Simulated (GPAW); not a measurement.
**A self-consistent single point of LiMg (P1, 2 atoms in the cell) with GPAW**

Method of the run: LDA (Perdew-Wang 92), GPAW PAW datasets LDA (gpaw-data 1.0.1) (plane waves; GPAW).

The input file:

```python
from ase import Atoms
from ase.units import GPa
from gpaw import GPAW

atoms = Atoms(['Li', 'Mg'],
              cell=[[1.545750, 0.892439, 5.081053],
                    [-1.545750, 0.892439, 5.081053],
                    [0.000000, -1.784878, 5.081053]],
              positions=[[-0.032937, -0.054728, -0.050109],
                         [0.032937, 0.054728, 7.671689]],
              pbc=True)

calc = GPAW(mode={'name': 'pw', 'ecut': 850},
            xc='LDA',
            kpts=(9, 9, 9),
            occupations={'name': 'methfessel-paxton', 'width': 0.1, 'order': 0},
            nbands=-6,
            convergence={'density': 1e-05},
            symmetry={'symmorphic': False, 'tolerance': 0.0005},
            maxiter=100,
            txt='-')

atoms.calc = calc

energy = atoms.get_potential_energy()
print('Energy (eV):', round(energy, 6))
forces = atoms.get_forces()
print('Forces (eV/Ang):')
print(forces.round(5))
stress = atoms.get_stress()
print('Stress (GPa, Voigt):', (stress / GPa).round(4))
```

Output, abridged:

```
Input parameters:
  convergence: {density: 1e-05}
  kpts: [9 9 9]
  maxiter: 100
  mode: {ecut: 850,
         name: pw}
  nbands: -6
  occupations: {name: methfessel-paxton,
                order: 0,
                width: 0.1}
  symmetry: {symmorphic: False,
             tolerance: 0.0005}

species:
  Li:
    name: Lithium
    Z: 3.0
    valence: 1
    core: 2
    charge: 0.0
    file: Li.LDA.gz

    # Using partial waves for Li as LCAO basis

  Mg:
    name: Magnesium
    Z: 12.0
    valence: 10
    core: 2
    charge: 0.0
    file: Mg.LDA.gz

    # Using partial waves for Mg as LCAO basis

Reference energy: -5626.838812  # eV

Spin-paired calculation

Convergence criteria:
 Maximum [total energy] change in last 3 cyles: 0.0005 eV / valence electron
 Maximum integral of absolute [dens]ity change: 1e-05 electrons / valence electron
 Maximum integral of absolute [eigenst]ate change: 4e-08 eV^2 / valence electron
 Maximum number of scf [iter]ations: 100

Symmetries present (total): 1
Symmetries with fractional translations: 0
729 k-points: 9 x 9 x 9 Monkhorst-Pack grid
365 k-points in the irreducible part of the Brillouin zone
       k-points in crystal coordinates                weights
   0:     0.00000000    0.00000000    0.00000000          1/729
   1:     0.00000000    0.00000000    0.11111111          2/729
   2:     0.00000000    0.00000000    0.22222222          2/729
   [... 7 lines left out ...]
          ...
 364:     0.44444444    0.44444444    0.44444444          2/729

Wave functions: Plane wave expansion
  Cutoff energy: 850.000 eV
  Number of coefficients (min, max): 2348, 2413
  Pulay-stress correction: 0.000000 eV/Ang^3 (de/decut=0.000000)

Occupation numbers: Methfessel-Paxton:
  width: 0.1000  # eV
  order: 0

Eigensolver

Densities:
  Coarse grid: 40*40*40 grid
  Fine grid: 80*80*80 grid
  Total Charge: 0.000000

Density mixing:
  Method: separate
  Backend: pulay
  Linear mixing parameter: 0.05
  old densities: 5
  Damping of long wavelength oscillations: 50

Hamiltonian:
  XC and Coulomb potentials evaluated on a 80*80*80 grid
  External potential:
    NoExternalPotential

Number of atoms: 2
Number of atomic orbitals: 12
Number of bands in calculation: 11
Number of valence electrons: 11
Bands to converge: occupied

Density initialized from atomic densities
  11 bands from LCAO basis set

Atomic positions and initial magnetic moments

Positions:
   0 Li    -0.032937   -0.054728   -0.050109    ( 0.0000,  0.0000,  0.0000)
   1 Mg     0.032937    0.054728    7.671689    ( 0.0000,  0.0000,  0.0000)

Unit cell:
           periodic     x           y           z      points  spacing
  1. axis:    yes    1.545750    0.892439    5.081053    40     0.0659
  2. axis:    yes   -1.545750    0.892439    5.081053    40     0.0659
  3. axis:    yes    0.000000   -1.784878    5.081053    40     0.0659

  Lengths:   5.385433   5.385433   5.385433
  Angles:   33.359769  33.359769  33.359774

Effective grid spacing dv^(1/3) = 0.0869

     iter     time        total  log10-change:
                         energy   eigst   dens
iter:   1 --:--:--    -4.166722
iter:   2 --:--:--    -4.142763   -0.65  -1.26
iter:   3 --:--:--    -4.017202   -1.32  -1.32
iter:   4 --:--:--    -4.016720   -2.11  -1.69
iter:   5 --:--:--    -4.014693c  -2.54  -1.71
iter:   6 --:--:--    -4.013294c  -3.95  -2.44
iter:   7 --:--:--    -4.013110c  -4.91  -2.94
iter:   8 --:--:--    -4.012889c  -5.10  -3.00
iter:   9 --:--:--    -4.012887c  -5.34  -3.41
iter:  10 --:--:--    -4.012867c  -6.41  -3.63
iter:  11 --:--:--    -4.012867c  -7.98c -4.07
iter:  12 --:--:--    -4.012865c  -6.85  -4.03
iter:  13 --:--:--    -4.012865c  -8.22c -4.21
iter:  14 --:--:--    -4.012865c  -7.68c -4.29
iter:  15 --:--:--    -4.012865c  -8.84c -4.31
iter:  16 --:--:--    -4.012865c  -8.94c -4.35
iter:  17 --:--:--    -4.012865c  -8.74c -4.39
iter:  18 --:--:--    -4.012865c  -9.53c -4.48
iter:  19 --:--:--    -4.012865c  -8.31c -4.53
iter:  20 --:--:--    -4.012865c  -9.33c -5.43c

Converged after 20 iterations.

Dipole moment: (0.190305, 0.317689, 0.277949) |e|*Ang

Energy contributions relative to reference atoms: (reference = -5626.838812)

Kinetic:         +0.095952
Potential:       +1.367520
External:        +0.000000
XC:              -5.386144
Entropy (-ST):   -0.003890
Local:           -0.088249
SIC:             +0.000000
--------------------------
Free energy:     -4.014810
Extrapolated:    -4.012865

Showing only first 2 kpts
 Kpt  Band  Eigenvalues  Occupancy
  0     3    -40.85210    2.00000
  0     4     -3.81605    2.00000
  0     5      1.03997    2.00000
  0     6      3.00402    0.00000

  1     3    -40.85312    2.00000
  1     4     -3.56630    2.00000
  1     5      1.22418    2.00000
  1     6      3.23423    0.00000

Fermi level: 1.89669

No gap
No difference between direct/indirect transitions
Energy (eV): -4.012865

Forces in eV/Ang:
  0 Li    0.02762    0.04922    0.18002
  1 Mg   -0.02761   -0.04920   -0.18004

Stress tensor:
     0.008640     0.000455     0.000078
     0.000455     0.007588    -0.000716
     0.000078    -0.000716     0.007270
Stress (GPa, Voigt): [ 1.3844  1.2158  1.1649 -0.1147  0.0125  0.073 ]
```

The run converged in 20 iterations. GPAW prints stress with tension positive.

The starting cell comes from a database of computed structures (which also holds hypothetical and non-ambient phases and stackings), without a prior relaxation at this level. Its atoms were displaced at random from the sites of space group no. 166.

Cost on one core of a shared machine: roughly 7 min.
